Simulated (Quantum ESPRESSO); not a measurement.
Cs3SbI6: field gradients at the nuclei

```xyz
10
Lattice="0.0000 6.6581 6.6581 6.6581 0.0000 6.6581 6.6581 6.6581 0.0000" Properties=species:S:1:pos:R:3 pbc="T T T"
Cs     9.9872     9.9872     9.9872
Cs     3.3291     3.3291     3.3291
Cs     6.6581     6.6581     6.6581
Sb     0.0000     0.0000     0.0000
I      3.0318     6.6581     6.6581
I     10.2844     6.6581     6.6581
I      6.6581     3.0318     6.6581
I      6.6581    10.2844     6.6581
I      6.6581     6.6581     3.0318
I      6.6581     6.6581    10.2844
```
Geometry: a computed entry of the Materials Project; it was not checked against measured cells. It is Cs3SbI6 in Fm-3m; whether this form has been observed was not checked. Stability against distortions was not tested.

Principal values are ordered |Vxx| ≤ |Vyy| ≤ |Vzz|, η = (Vxx − Vyy)/Vzz, and C_Q = eQVzz/h is given by its size. Cores are frozen. I had no test against all-electron runs. Spin–orbit coupling is left out, a limit on I. The structure is static (0 K, no zero-point motion).

Quadrupole moments taken as inputs (sizes, barn, from the tables of PySCF and pymatgen): ¹³³Cs 0.00343, ¹²¹Sb 0.543, ¹²⁷I 0.696.

Q: What do the calculations give at each independent site (field gradients by PBE PAW (JTH datasets; density from pw.x of a modified build of Quantum ESPRESSO, gradients reconstructed from it by a script), 20 Ha, k-mesh 3×3×3 through Γ)?

A: 
```csv
site,site symmetry,Vzz (a.u.),η_Q,∣C_Q∣ (MHz)
"Cs1 (atoms 1, 2)",-43m,0,–,0 (¹³³Cs)
Cs2 (atom 3),m-3m,0,–,0 (¹³³Cs)
Sb (atom 4),m-3m,0,–,0 (¹²¹Sb)
"I (atoms 5, 6, 7, 8, 9, 10)",4mm,3.847,0.00,629 (¹²⁷I)
```
